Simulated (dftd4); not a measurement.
C2H6As (SMILES C[As]C), doublet, geometry from GFN2-xTB; D4 for b3lyp run with dftd4.

dftd4 was given this input:
```
$ dftd4 mol.xyz --func b3lyp --charge 0 --json dftd4.json --noedisp

# file mol.xyz
9

C      1.43165747    -0.26662666     0.83562543
As     0.01549836     0.11970649    -0.48591476
C     -1.48306720    -0.13045273     0.77620648
H      1.31454001    -1.27079246     1.24207516
H      2.41716250    -0.19510628     0.38106464
H      1.38575203     0.43815420     1.66535037
H     -1.47667013    -1.14038904     1.18517416
H     -2.43831371     0.03173823     0.28208196
H     -1.40545812     0.56855762     1.60844936
```

Task: Predict the main parts of the log of this dftd4 run.

Result: 
```
                    ____  _____ _____     ____  _  _
      -------------|  _ \|  ___|_   _|---|  _ \| || |------------
     |             | | | | |_    | | ___ | | | | || |_           |
     |             | |_| |  _|   | ||___|| |_| |__   _|          |
     |             |____/|_|     |_|     |____/   |_|            |
     |             ===================================           |
     |            E. Caldeweyher, S. Ehlert & S. Grimme          |
     |          Mulliken Center for Theoretical Chemistry        |
     |                    University of Bonn                     |
      -----------------------------------------------------------

Rational (Becke-Johnson) damping: b3lyp-D4-ATM
---------------------
  s6         1.0000
  s8         2.0293
  s9         1.0000
  a1         0.4087
  a2         4.5381
 alp        16.0000
--------------------

Dispersion energy:      -9.0221923691597E-03 Eh

[Info] JSON dump of results written to 'dftd4.json'
```
